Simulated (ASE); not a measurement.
GaN (wurtzite), cell Ga48N48, with the crystal as the starting point [in the run: it stayed crystalline; mean temperature 304 K (target 300 K); density 5.92 g/cm³, volume +3 % from the start crystal's]. 

Sketch as numbers the mass-weighted velocity spectrum (vibrational or phonon density of states, unit area over THz) that ASE with the machine-learned potential CHGNet 0.3.0 gives.


```json
[
 {"f (THz)": "0.3", "total": "0.000", "Ga": "0.000", "N": "0.000"},
 {"f (THz)": "1.3", "total": "0.000", "Ga": "0.000", "N": "0.000"},
 {"f (THz)": "2.2", "total": "0.026", "Ga": "0.023", "N": "0.003"},
 {"f (THz)": "3.2", "total": "0.067", "Ga": "0.060", "N": "0.007"},
 {"f (THz)": "4.1", "total": "0.20", "Ga": "0.18", "N": "0.015"},
 {"f (THz)": "5.0", "total": "0.10", "Ga": "0.095", "N": "0.005"},
 {"f (THz)": "6.0", "total": "0.021", "Ga": "0.020", "N": "0.002"},
 {"f (THz)": "6.9", "total": "0.068", "Ga": "0.065", "N": "0.003"},
 {"f (THz)": "7.8", "total": "0.066", "Ga": "0.065", "N": "0.001"},
 {"f (THz)": "8.8", "total": "0.004", "Ga": "0.003", "N": "0.001"},
 {"f (THz)": "9.7", "total": "0.003", "Ga": "0.001", "N": "0.001"},
 {"f (THz)": "10.6", "total": "0.002", "Ga": "0.000", "N": "0.002"},
 {"f (THz)": "11.6", "total": "0.006", "Ga": "0.001", "N": "0.005"},
 {"f (THz)": "12.5", "total": "0.029", "Ga": "0.004", "N": "0.025"},
 {"f (THz)": "13.4", "total": "0.16", "Ga": "0.016", "N": "0.15"},
 {"f (THz)": "14.4", "total": "0.089", "Ga": "0.006", "N": "0.084"},
 {"f (THz)": "15.3", "total": "0.059", "Ga": "0.001", "N": "0.058"},
 {"f (THz)": "16.2", "total": "0.051", "Ga": "0.001", "N": "0.050"},
 {"f (THz)": "17.2", "total": "0.095", "Ga": "0.006", "N": "0.090"},
 {"f (THz)": "18.1", "total": "0.012", "Ga": "0.001", "N": "0.011"},
 {"f (THz)": "19.0", "total": "0.003", "Ga": "0.000", "N": "0.003"},
 {"f (THz)": "20.0", "total": "0.002", "Ga": "0.000", "N": "0.001"},
 {"f (THz)": "20.9", "total": "0.002", "Ga": "0.000", "N": "0.001"},
 {"f (THz)": "21.8", "total": "0.001", "Ga": "0.000", "N": "0.001"},
 {"f (THz)": "22.8", "total": "0.000", "Ga": "0.000", "N": "0.000"}
]
```
Each row is the mean over a bin 0.9 THz wide; the run resolves 0.5 THz. So small a cell holds few wavevectors, so the spectrum is spikier than the bulk's.
